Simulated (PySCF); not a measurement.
Gas-phase reaction: 2 BrF + H2O2 → 2 HOBr + F2

Energies from PySCF (xtb for GFN2), thermal terms from the rigid-rotor harmonic-oscillator model, ideal gas at 1 bar. S°(298 K) at PBE0/def2-TZVP differs from the NASA 1993 table for H2O2 (-8 J/mol/K); whether the harmonic model or the table's entry is off was not settled. † marks an energy on the PBE0/def2-TZVP geometry and frequencies; other levels use their own. MP2 and CCSD(T) freeze the core. 6-31G* has spherical d functions here. All species are closed-shell singlets. B3LYP is the form with VWN-RPA correlation. Br: all electrons, no relativistic terms. No R ln 2 is added for the mirror-image form of H2O2. MP2 isn't extrapolated to the basis-set limit; its ΔH°(298 K) is 120.8 kJ in def2-SVP and 120.8 kJ in def2-TZVPP. CCSD(T) isn't extrapolated to the basis-set limit; its ΔH°(298 K) is 117.8 kJ in def2-SVP and 116.9 kJ in def2-TZVPP. The harmonic model lacks anharmonicity and excited electronic states, which grow with temperature; levels with a mode under 35 cm⁻¹ are left out. Internal rotation in H2O2 is treated as a harmonic vibration of one conformer, which makes the entropy rough. Warning, point group unlike the PBE0 one: H2O2 (GFN2-xTB).

| level | ΔE electronic, kJ | ΔH°(298 K), kJ | ΔS°(298 K), J/K | ΔG°(2500 K), kJ |
|---|---|---|---|---|
| B3LYP/6-31G* | 124 | 120 | 13 | 96 |
| CCSD(T)/def2-SVP† | 122 | 118 | 12 | 94 |
| GFN2-xTB | 122 | 116 | 8 | 102 |
| MP2/def2-SVP† | 125 | 121 | 12 | 97 |
| MP2/def2-TZVPP† | 125 | 121 | 12 | 97 |
| PBE0/def2-QZVP† | 138 | 134 | 12 | 111 |
| LDA/def2-TZVP† | 133 | 129 | 12 | 106 |
| ωB97M-V/def2-TZVP† | 138 | 134 | 12 | 110 |
ΔH° is lowest at GFN2-xTB and highest at PBE0/def2-QZVP†. No reference value is set beside these.
